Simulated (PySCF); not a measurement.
Gas-phase reaction: 2 BCl2NH2 + BH2Cl ⇌ 3 BCl + 2 HCl + 2 NH2

Method: PySCF energies (xtb for GFN2) plus ideal-gas RRHO corrections (1 bar). † marks an energy on the PBE0/def2-TZVP geometry and frequencies; other levels use their own. MP2 and CCSD(T) freeze the core. Open shells (unrestricted): NH2 (multiplicity 2); the rest are closed-shell singlets. GFN2 has no spin-polarisation term. BCl2NH2, BH2Cl: computed as isolated molecules; such fragments, hydroxides, amides, oligomers or adducts are transient or little studied in the gas. MP2 isn't extrapolated to the basis-set limit; its ΔH°(298 K) is 1751.1 kJ in def2-SVP and 1720.5 kJ in def2-TZVPP. CCSD(T) isn't extrapolated to the basis-set limit; its ΔH°(298 K) is 1612.8 kJ in def2-SVP and 1584.4 kJ in def2-TZVPP. The harmonic model lacks anharmonicity and excited electronic states, which grow with temperature; levels with a mode under 35 cm⁻¹ are left out. Internal rotation in BCl2NH2 is treated as a harmonic vibration of one conformer, which makes the entropy rough.

ΔH° and ΔS° at 298 K: CCSD(T)/def2-SVP† 1613 kJ, 580 J/K; GFN2-xTB 1860 kJ, 566 J/K; HF/def2-TZVP† 1428 kJ, 580 J/K; MP2/def2-TZVPP† 1720 kJ, 580 J/K; PBE/def2-SVP 1762 kJ, 578 J/K; PBE0/def2-QZVP† 1687 kJ, 580 J/K.

### Question
With the heat capacities included, give log10 K (1 bar) at 500, 1600, 1800, 2000, 2500 K from CCSD(T)/def2-SVP†, GFN2-xTB, HF/def2-TZVP†, MP2/def2-TZVPP†, PBE/def2-SVP, PBE0/def2-QZVP†.

### Answer
| T (K) | CCSD(T)/def2-SVP† | GFN2-xTB | HF/def2-TZVP† | MP2/def2-TZVPP† | PBE/def2-SVP | PBE0/def2-QZVP† |
|---|---|---|---|---|---|---|
| 500 | -138.0 | -164.7 | -118.7 | -149.3 | -153.8 | -145.8 |
| 1600 | -22.5 | -31.6 | -16.4 | -26.0 | -27.5 | -24.9 |
| 1800 | -16.7 | -25.0 | -11.3 | -19.8 | -21.3 | -18.9 |
| 2000 | -12.2 | -19.8 | -7.3 | -15.0 | -16.3 | -14.1 |
| 2500 | -4.0 | -10.3 | -0.1 | -6.3 | -7.3 | -5.6 |
